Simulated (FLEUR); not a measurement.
# Magnetic state of GdO2 from several starts, part 2 of 3

Aim: find out whether GdO2 carries moments, and which collinear order costs least.

FLEUR MaX-R8.1; PBE with U = 6.7 eV, J = 0.7 eV on Gd f; all-electron FLAPW, Dirac cores, scalar-relativistic bands.

So far, largest spin moment in the muffin-tin sphere (μB): step 2 (order 1, typed as ferro ++) 7.01.

### Step 3. Run 2 (antiferro +-)

An opposed order shows whether neighbours prefer unlike signs.

File inp.xml:

```
<?xml version="1.0" encoding="UTF-8" standalone="no"?>
<fleurInput fleurInputVersion="0.39">
   <comment>
      GdO2
   </comment>
   <calculationSetup>
      <cutoffs Kmax="3.8" Gmax="11.4" GmaxXC="11.4" numbands="0"/>
      <scfLoop itmax="130" minDistance="0.0001" maxIterBroyd="15" imix="Anderson" alpha="0.05" precondParam="0.0" spinf="2.0" sdNocoIR="T"/>
      <coreElectrons ctail="T" frcor="F" kcrel="0" coretail_lmax="0"/>
      <xcFunctional name="pbe" relativisticCorrections="F"/>
      <magnetism jspins="2"/>
      <soc l_soc="F" theta="0.0" phi="0.0" spav="F"/>
      <expertModes spex="0" secvar="F"/>
      <geometryOptimization l_f="F" forcealpha="1.0" forcemix="BFGS" epsdisp="0.00001" epsforce="0.00001"/>
      <ldaU l_linMix="F" mixParam="0.05" spinf="1.0"/>
   </calculationSetup>
   <cell>
      <bzIntegration valenceElectrons="60.0" mode="hist" fermiSmearingEnergy="0.00183747">
         <kPointListSelection listName="default-1"/>
         <xi:include xmlns:xi="http://www.w3.org/2001/XInclude" href="kpts.xml"> </xi:include>
      </bzIntegration>
      <xi:include xmlns:xi="http://www.w3.org/2001/XInclude" href="sym.xml"> </xi:include>
      <bulkLattice scale="1.0">
         <bravaisMatrix>
            <row-1>    6.3747643142031478     0.0000000000000000     0.0000000000000000</row-1>
            <row-2>    0.0000000000000000     6.3747643142031478     0.0000000000000000</row-2>
            <row-3>    0.0000000000000000     0.0000000000000000    12.2179184339383209</row-3>
         </bravaisMatrix>
      </bulkLattice>
   </cell>
   <atomSpecies>
      <species name="Gadolinium7.000" element="Gd" atomicNumber="64">
         <mtSphere radius="2.8" gridPoints="925" logIncrement="0.014"/>
         <atomicCutoffs lmax="10" lnonsphr="8"/>
         <electronConfig flipSpins="F">
            <coreConfig>(1s1/2) (2s1/2) (2p1/2) (2p3/2) (3s1/2) (3p1/2) (3p3/2) (4s1/2) (3d3/2) (3d5/2) (4p1/2) (4p3/2) (4d3/2) (4d5/2)</coreConfig>
            <valenceConfig>(5s1/2) (5p1/2) (5p3/2) (6s1/2) (4f5/2) (4f7/2) (5d3/2) (5d5/2)</valenceConfig>
            <stateOccupation state="(4f5/2)" spinUp="2.5" spinDown="0.5"/>
            <stateOccupation state="(4f7/2)" spinUp="4.0" spinDown="0.0"/>
            <stateOccupation state="(5d3/2)" spinUp="0.4" spinDown="0.0"/>
            <stateOccupation state="(5d5/2)" spinUp="0.6" spinDown="0.0"/>
         </electronConfig>
         <energyParameters s="6" p="6" d="5" f="4"/>
         <ldaU l="3" U="6.7" J="0.7" l_amf="F"/>
         <lo type="SCLO" l="0" n="5" eDeriv="0"/>
         <lo type="SCLO" l="1" n="5" eDeriv="0"/>
      </species>
      <species name="Gadolinium-7.000" element="Gd" atomicNumber="64">
         <mtSphere radius="2.8" gridPoints="925" logIncrement="0.014"/>
         <atomicCutoffs lmax="10" lnonsphr="8"/>
         <electronConfig flipSpins="F">
            <coreConfig>(1s1/2) (2s1/2) (2p1/2) (2p3/2) (3s1/2) (3p1/2) (3p3/2) (4s1/2) (3d3/2) (3d5/2) (4p1/2) (4p3/2) (4d3/2) (4d5/2)</coreConfig>
            <valenceConfig>(5s1/2) (5p1/2) (5p3/2) (6s1/2) (4f5/2) (4f7/2) (5d3/2) (5d5/2)</valenceConfig>
            <stateOccupation state="(4f5/2)" spinUp="0.5" spinDown="2.5"/>
            <stateOccupation state="(4f7/2)" spinUp="0.0" spinDown="4.0"/>
            <stateOccupation state="(5d3/2)" spinUp="0.0" spinDown="0.4"/>
            <stateOccupation state="(5d5/2)" spinUp="0.0" spinDown="0.6"/>
         </electronConfig>
         <energyParameters s="6" p="6" d="5" f="4"/>
         <ldaU l="3" U="6.7" J="0.7" l_amf="F"/>
         <lo type="SCLO" l="0" n="5" eDeriv="0"/>
         <lo type="SCLO" l="1" n="5" eDeriv="0"/>
      </species>
      <species name="Oxygen (O)" element="O" atomicNumber="8">
         <mtSphere radius="1.58" gridPoints="523" logIncrement="0.02"/>
         <atomicCutoffs lmax="6" lnonsphr="4"/>
         <electronConfig flipSpins="F">
            <coreConfig>(1s1/2)</coreConfig>
            <valenceConfig>(2s1/2) (2p1/2) (2p3/2)</valenceConfig>
            <stateOccupation state="(2p1/2)" spinUp="0.666667" spinDown="0.666667"/>
            <stateOccupation state="(2p3/2)" spinUp="1.333333" spinDown="1.333333"/>
         </electronConfig>
         <energyParameters s="2" p="2" d="3" f="4"/>
      </species>
   </atomSpecies>
   <atomGroups>
      <atomGroup species="Gadolinium7.000">
         <relPos label="                   1">.0000000000 1.000/2.000 -.2678870000</relPos>
         <force calculate="T" relaxXYZ="TTT"/>
      </atomGroup>
      <atomGroup species="Gadolinium-7.000">
         <relPos label="                   2">1.000/2.000 .0000000000 .2678870000</relPos>
         <force calculate="T" relaxXYZ="TTT"/>
      </atomGroup>
      <atomGroup species="Oxygen (O)">
         <relPos label="                   3">.0000000000 .0000000000 .0000000000</relPos>
         <relPos label="                   4">1.000/2.000 1.000/2.000 .0000000000</relPos>
         <force calculate="T" relaxXYZ="TTT"/>
      </atomGroup>
      <atomGroup species="Oxygen (O)">
         <relPos label="                   5">1.000/2.000 .0000000000 -.3645800000</relPos>
         <force calculate="T" relaxXYZ="TTT"/>
      </atomGroup>
      <atomGroup species="Oxygen (O)">
         <relPos label="                   6">.0000000000 1.000/2.000 .3645800000</relPos>
         <force calculate="T" relaxXYZ="TTT"/>
      </atomGroup>
   </atomGroups>
   <output dos="F" band="F" slice="F">
      <bandDOS minEnergy="-.5*Htr" maxEnergy="0.5*Htr" sigma="0.015" storeEVData="T"/>
      <plotting iplot="0" polar="F">
         <plot TwoD="T" vec1="  1.0  0.0  0.0" vec2="  0.0  1.0  0.0" vec3="  0.0  0.0  1.0" zero="  0.0  0.0  0.0" file="plot"/>
      </plotting>
      <moessbauerParams electricFieldGradient="F" isomerShift="F" coreHyperfine="F" valenceHyperfine="F"/>
   </output>
</fleurInput>
```

File crystal.txt:

```
GdO2
&input film=F cartesian=F /
3.37338000000  0.00000000000  0.00000000000
0.00000000000  3.37338000000  0.00000000000
0.00000000000  0.00000000000  6.46544400000
1.8897261246
1.0 1.0 1.0

6
64 0.00000000000  0.50000000000  0.73211300000 : 7.000
64 0.50000000000  0.00000000000  0.26788700000 : -7.000
8 0.00000000000  0.00000000000  0.00000000000
8 0.50000000000  0.50000000000  0.00000000000
8 0.50000000000  0.00000000000  0.63542000000
8 0.00000000000  0.50000000000  0.36458000000

&kpt div1=6 div2=6 div3=6 gamma=T /
```

The run is started by

```sh
$ OMP_NUM_THREADS=1 inpgen -f crystal.txt > inpgen.log  # inp.xml is then edited as shown
$ OMP_NUM_THREADS=1 mpirun -n 4 fleur_MPI > fleur.log
```

Output:

```text
[banner, memory and clock lines left out]
Welcome to FLEUR        (www.flapw.de)
      MaX-Release 8.1          (www.max-centre.eu)

 ========== k-point set info ==========
 Selected k-point list: default-1
 k-point list type: mesh
 6 x 6 x 6
 Number of k points: 40

 ------------Calculation Setup---------------------------
 Number of PE/node        :            4
 Number of OMP-threads    :            1
 k-points in parallel     :            4
 pe's per k-point         :            1
 No of k-point loops      :           10
 Eigenvalue solver        :       lapack
 Number of basis functions:          516
 Approximate size of matrices (H+S) per k-point:         0.008 GB
 Iteration:     1   Distance:      25.48962808 me/bohr^3
 Iteration:     2   Distance:      24.63655573 me/bohr^3
 Iteration:     3   Distance:      19.16369434 me/bohr^3
 Iteration:     4   Distance:      18.69740464 me/bohr^3
 Iteration:     5   Distance:      13.66398224 me/bohr^3
 Iteration:     6   Distance:      18.36853809 me/bohr^3
 Iteration:     7   Distance:      14.46798605 me/bohr^3
 Iteration:     8   Distance:       7.91779451 me/bohr^3
 Iteration:     9   Distance:       7.62779877 me/bohr^3
 Iteration:    10   Distance:       5.29202563 me/bohr^3
[... 11 iterations left out ...]
 Iteration:    22   Distance:       0.00773950 me/bohr^3
 Iteration:    23   Distance:       0.01723496 me/bohr^3
 Iteration:    24   Distance:       0.00325898 me/bohr^3
 Iteration:    25   Distance:       0.00244620 me/bohr^3
 Iteration:    26   Distance:       0.00025876 me/bohr^3
 Iteration:    27   Distance:       0.00114714 me/bohr^3
 Iteration:    28   Distance:       0.00020351 me/bohr^3
 Iteration:    29   Distance:       0.00031641 me/bohr^3
 Iteration:    30   Distance:       0.00014069 me/bohr^3
 Iteration:    31   Distance:       0.00006049 me/bohr^3

 ********************************************************************
 Run finished successfully
 Stop message:
   all done
 ********************************************************************

--- out.xml (last complete iteration) ---
<iteration numberForCurrentRun="   31" overallNumber="   31">
         [... left out ...]
         <bandgap value="0.0000000000" units="eV"/>
         <sumValenceSingleParticleEnergies value="-5.5828676594" units="Htr"/>
         <FermiEnergy value="0.2949312710" units="Htr"/>
         <valenceDensity>
            <mtCharges spin="1">
               <mtCharge atomType="1" total="11.5989683" s="1.0782056" p="3.0346645" d="0.4259114" f="7.0316574"/>
               <mtCharge atomType="2" total="4.5843682" s="1.0705278" p="3.0126730" d="0.3681743" f="0.1043568"/>
               <mtCharge atomType="3" total="2.4716076" s="0.8047034" p="1.6629259" d="0.0033967" f="0.0004683"/>
               <mtCharge atomType="4" total="2.5249439" s="0.7826423" p="1.7394832" d="0.0023641" f="0.0003787"/>
               <mtCharge atomType="5" total="2.5480007" s="0.7846470" p="1.7607687" d="0.0021774" f="0.0003397"/>
            </mtCharges>
            <mtCharges spin="2">
               <mtCharge atomType="1" total="4.5843682" s="1.0705278" p="3.0126730" d="0.3681743" f="0.1043568"/>
               <mtCharge atomType="2" total="11.5989683" s="1.0782056" p="3.0346645" d="0.4259114" f="7.0316574"/>
               <mtCharge atomType="3" total="2.4716076" s="0.8047034" p="1.6629259" d="0.0033967" f="0.0004683"/>
               <mtCharge atomType="4" total="2.5480007" s="0.7846470" p="1.7607687" d="0.0021774" f="0.0003397"/>
               <mtCharge atomType="5" total="2.5249439" s="0.7826423" p="1.7394832" d="0.0023641" f="0.0003787"/>
            </mtCharges>
            <spinDependentCharge spin="1" total="30.0000000" interstitial="3.8005036" mtSpheres="26.1994964"/>
            <spinDependentCharge spin="2" total="30.0000000" interstitial="3.8005036" mtSpheres="26.1994964"/>
            <totalCharge value="60.0000000000"/>
         </valenceDensity>
         [... left out ...]
         <magneticMomentsInMTSpheres units="muBohr">
            <globalMagMoment atomType="1" vec="0.00000   0.00000   7.01460"/>
            <localMagMoment atomType="1" vec="0.00000   0.00000   7.01460"/>
            <globalMagMoment atomType="2" vec="0.00000   0.00000  -7.01460"/>
            <localMagMoment atomType="2" vec="0.00000   0.00000  -7.01460"/>
            <globalMagMoment atomType="3" vec="0.00000   0.00000   0.00000"/>
            <localMagMoment atomType="3" vec="0.00000   0.00000   0.00000"/>
            <globalMagMoment atomType="4" vec="0.00000   0.00000  -0.02306"/>
            <localMagMoment atomType="4" vec="0.00000   0.00000  -0.02306"/>
            <globalMagMoment atomType="5" vec="0.00000   0.00000   0.02306"/>
            <localMagMoment atomType="5" vec="0.00000   0.00000   0.02306"/>
         </magneticMomentsInMTSpheres>
         [... left out ...]
         <totalEnergy value="   -22862.3657718560" units="Htr">
            <sumOfEigenvalues value="   -14022.9891518100">
               <coreElectrons value="-14017.4062841506"/>
               <valenceElectrons value="-5.5828676594"/>
            </sumOfEigenvalues>
            <densityCoulombPotentialIntegral value="-38227.6546226312"/>
            <densityEffectivePotentialIntegral value="-38926.2901537075"/>
            <chargeDenXCDenIntegral value="-535.0212325529"/>
            <FockExchangeEnergyValence value="0.0000000000"/>
            <FockExchangeEnergyCore value="0.0000000000"/>
         [... left out ...]
            <dftUCorrection value="-1.5578640956"/>
            <tkbTimesEntropy value="0.0006824125"/>
            <freeEnergy value="-22862.3664542685"/>
            <extrapolationTo0K value="-22862.3661130622"/>
         </totalEnergy>
         [... left out ...]
         <ldaUDensityMatrixConvergence>
            <distance spin="1" distance="0.000000"/>
            <distance spin="2" distance="0.000000"/>
         </ldaUDensityMatrixConvergence>
         <densityConvergence units="me/bohr^3">
            <chargeDensity spin="1" distance="0.0000353593"/>
            <chargeDensity spin="2" distance="0.0000353593"/>
            <overallChargeDensity distance="0.0000604935"/>
            <spinDensity distance="0.0000366287"/>
         </densityConvergence>
      </iteration>
```

Run time: 2.4 min. Hardware: 4 MPI ranks of Arm Neoverse V1, shared host; peak memory 0.42 GiB; 9.6 min of CPU time.

Spin moment in the muffin-tin sphere by atom:

```csv
atom,spin moment in the muffin-tin sphere (μB)
Gd1,7.01
Gd2,-7.01
O3,0.00
O4,0.00
O5,-0.02
O6,0.02
```

Read from the output:

```
free energy                                                       : -622116.6841 eV
program's band gap on this mesh (in a metal only a level spacing) : 0 eV
magnetization                                                     : 0 μB
final state                                                       : antiferromagnetic
```

It lies 0.300 meV a seeded atom under the first start, and its largest moment is 7.01 μB against 7.01 μB.

### Step 4. The states side by side

Free energies are divided by the number of seeded atoms.

Orders:

```csv
start,final state,typed order kept,energy over the lowest (meV a seeded atom),largest sphere moment (μB),net moment (μB a primitive cell),mesh matched,CPU time (s)
ferro ++,ferromagnetic,yes,0.3002,7.011,13.94,yes,397.4
antiferro +-,antiferromagnetic,yes,0,7.015,0,yes,578.4
```

(Continued in part 3 of 3.)

[Logs and program files are shortened in this print: banners, set-up blocks, solver, clock and traceback lines can be left out without a mark of their own.]

[Logs are printed without paths, hosts, clocks, repeated set-up lines and the standing remarks that a program may print on its own settings, such as how far it seeks lower states.]

[Hosts, paths, dates, database ids (printed as entryN), source tags and the programs' standing remarks are cut or masked in the printed files.]

[Where a cell is said to come from a database of computed structures, the database is the Materials Project.]
